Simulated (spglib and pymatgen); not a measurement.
# AlCuSnS4: one structure

Space group Imma (No. 74); a = 7.214 Å, b = 7.331 Å, c = 10.268 Å, α = 90.00°, β = 90.00°, γ = 90.00°

```csv
atom,site,symmetry,x,y,z
Al,4d,.2/m.,0.2500,0.2500,0.7500
Cu,4e,mm2,0.0000,0.2500,0.3702
Sn,4a,2/m..,0.0000,0.0000,0.0000
S,8i,.m.,0.2494,0.2500,0.5117
S,8h,m..,0.0000,0.0216,0.7494
```

Task: Which reflections appear in the electron diffraction pattern down [010]?

Result: one of each Friedel pair, out to 0.55 1/Å (kinematic intensities, thin crystal, no double diffraction; above 0.5 % of the strongest):

```tsv
hkl	g (1/Å)	d (Å)	I (%)
101	0.169	5.903	12
1 0 -1	0.169	5.903	12
002	0.195	5.134	6.1
200	0.277	3.607	24
103	0.323	3.092	33
1 0 -3	0.323	3.092	33
202	0.339	2.951	6.3
2 0 -2	0.339	2.951	6.3
004	0.390	2.567	100
301	0.427	2.341	4.1
3 0 -1	0.427	2.341	4.1
105	0.506	1.975	14
1 0 -5	0.506	1.975	14
303	0.508	1.968	17
3 0 -3	0.508	1.968	17
400	0.555	1.803	99
```

Structure: Materials Project mp-1228961, relaxed with DFT. By spglib and pymatgen, symprec 0.01 Å.
